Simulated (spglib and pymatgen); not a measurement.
Simulated powder pattern, Fe Kα, λ = 1.93735 Å (kinematic, ideal powder, no thermal factors, no anomalous dispersion; the 14 strongest lines at most, above 1 %, up to 2θ = 90°):

```
2θ (°)  I/Imax (%)
------  ----------
12.19           31
16.11           32
19.84           53
31.76           55
31.83          100
32.55           64
33.63           34
34.63           39
34.99           44
36.95           29
39.95           50
42.25           54
43.96           45
44.75           42
```

Problem. Which structure gives this pattern?
A) Rb8Nd(AsS4)4, I222 (No. 23), a = 9.2873 Å, b = 10.3514 Å, c = 19.3323 Å, α = β = γ = 90.00°
B) Rb4Mn(AsS4)2, P-1 (No. 2), a = 9.1210 Å, b = 9.2542 Å, c = 11.2334 Å, α = 105.71°, β = 104.14°, γ = 92.78°
C) K3Nd(AsS4)2, C2/c (No. 15), a = 10.6253 Å, b = 19.3633 Å, c = 9.1015 Å, α = γ = 90.00°, β = 117.65°

Solution. A, Rb8Nd(AsS4)4, I222 (No. 23), a = 9.2873 Å, b = 10.3514 Å, c = 19.3323 Å, α = β = γ = 90.00°

Other candidates: K3Nd(AsS4)2, DFT-relaxed, Materials Project mp-559059; Rb4Mn(AsS4)2, DFT-relaxed, Materials Project mp-1219636.

The structure is the DFT-relaxed one (GGA, GGA+U or r2SCAN) of Materials Project entry mp-1219658. Analysis: spglib and pymatgen, 0.01 Å.
